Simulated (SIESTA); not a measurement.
## A series of runs on SrI2 (P4_2/mnm, 6 atoms in the cell)

```yaml
crystal:
  lattice:
    - [7.71857, 0.00000, 0.00000]
    - [0.00000, 7.71857, 0.00000]
    - [0.00000, 0.00000, 4.97406]
  atoms:
    - { symbol: Sr, position: [0.00000, 0.00000, 0.00000] }
    - { symbol: Sr, position: [0.50000, 0.50000, 0.50000] }
    - { symbol: I, position: [0.30191, 0.30191, 0.00000] }
    - { symbol: I, position: [0.69809, 0.69809, 0.00000] }
    - { symbol: I, position: [0.19809, 0.80191, 0.50000] }
    - { symbol: I, position: [0.80191, 0.19809, 0.50000] }
```

Base run A: GGA PBEsol, numerical atomic orbitals DZP, PseudoDojo PBEsol standard norm-conserving potentials (rewritten from UPF to PSML) (SIESTA), self-consistent single point.

Its settings: XC.functional = GGA; XC.authors = PBEsol; potentials = PseudoDojo PBEsol standard; PAO.BasisSize = DZP; PAO.EnergyShift = 0.01 Ry; MeshCutoff = 350 Ry; kgrid.MonkhorstPack = 3 3 5; OccupationFunction = FD; ElectronicTemperature = 10 K; MaxSCFIterations = 150; SCF.Mixer.Method = Pulay; SCF.Mixer.Weight = 0.2; SCF.Mixer.History = 6; SCF.DM.Tolerance = 1.0E-05.

The starting cell comes from a database of computed structures (which also holds hypothetical and non-ambient phases and stackings), without a prior relaxation at this level. Spin-orbit coupling is off. Values carry the incompleteness of an atom-centred basis. The basis of the alkali or alkaline-earth atoms may lack their empty d shell, which can raise the gap.

ΔF is the free energy per atom less that of run A. 

Run A gave: pressure (GPa) -0.57; largest force (eV/Å) 0.080; gap on the mesh (eV) 3.384; k-points 23.

Runs:
- B: kgrid.MonkhorstPack = 2 2 2
- C: kgrid.MonkhorstPack = 2 2 2 shifted by 0.5 0.5 0.5
- D: kgrid.MonkhorstPack = 2 2 3
- E: kgrid.MonkhorstPack = 2 2 3 shifted by 0.5 0.5 0.5
- F: kgrid.MonkhorstPack = 3 3 4
- G: kgrid.MonkhorstPack = 3 3 4 shifted by 0.5 0.5 0.5
- H: kgrid.MonkhorstPack = 3 3 5 shifted by 0.5 0.5 0.5
- I: kgrid.MonkhorstPack = 3 3 5 shifted by 0.0 0.0 0.5

What does run E change against A?

The free energy is nearly the same (within 1 meV/atom), the pressure moves little (-0.57 to -0.58 GPa), the largest force moves little (0.080 to 0.079 eV/Å) and the gap on the mesh goes from 3.384 to 4.738 eV.

What does run I change against A?

The free energy is nearly the same (within 1 meV/atom), the pressure stays at -0.57 GPa, the largest force stays at 0.080 eV/Å and the gap on the mesh goes from 3.384 to 3.618 eV.

| run | ΔF (meV/atom) | pressure (GPa) | largest force (eV/Å) | gap on the mesh (eV) | k-points |
|---|---|---|---|---|---|
| A | 0.00 | -0.57 | 0.080 | 3.384 | 23 |
| B | 22.7 | -0.45 | 0.110 | 3.373 | 8 |
| C | -20.2 | -0.68 | 0.059 | 5.045 | 4 |
| D | 1.54 | -0.56 | 0.083 | 3.382 | 8 |
| E | -0.98 | -0.58 | 0.079 | 4.738 | 6 |
| F | 0.15 | -0.57 | 0.080 | 3.383 | 20 |
| G | -0.19 | -0.57 | 0.080 | 4.182 | 18 |
| H | -0.04 | -0.57 | 0.080 | 4.088 | 27 |
| I | -0.01 | -0.57 | 0.080 | 3.618 | 27 |
